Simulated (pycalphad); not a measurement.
**Phase fractions of Zn-32.6Cr (at.%)**

Source of the numbers: pycalphad with the COST 507 light-alloy database (1999); pressure 1 atm. No gas phase is included, though pure Zn would boil below 1177 °C. The database dates from 1999; later assessments differ in places, in temperatures and in the compounds included. Phase fractions are per mole of atoms. Kinetics are ignored, which matters at the lower temperatures.

| T (°C) | LIQUID | BCC_A2 | CRZN13 |
|---|---|---|---|
| 1177 | 0.819 | 0.181 | - |
| 1127 | 0.786 | 0.214 | - |
| 1077 | 0.762 | 0.238 | - |
| 1027 | 0.743 | 0.257 | - |
| 977 | 0.729 | 0.271 | - |
| 927 | 0.717 | 0.283 | - |
| 877 | 0.707 | 0.293 | - |
| 827 | 0.700 | 0.300 | - |
| 777 | 0.694 | 0.306 | - |
| 727 | 0.689 | 0.311 | - |
| 677 | 0.685 | 0.315 | - |
| 627 | 0.682 | 0.318 | - |
| 577 | 0.679 | 0.321 | - |
| 527 | 0.678 | 0.322 | - |
| 477 | - | 0.274 | 0.726 |
| 427 | - | 0.274 | 0.726 |
| 377 | - | 0.274 | 0.726 |
| 327 | - | 0.274 | 0.726 |
| 277 | - | 0.274 | 0.726 |
| 227 | - | 0.274 | 0.726 |
| 177 | - | 0.274 | 0.726 |
| 127 | - | 0.274 | 0.726 |
| 77 | - | 0.274 | 0.726 |

Database names, with the compositions (at.%) that they take in these runs: CRZN13: Zn 93 Cr 7. BCC_A2 is bcc.
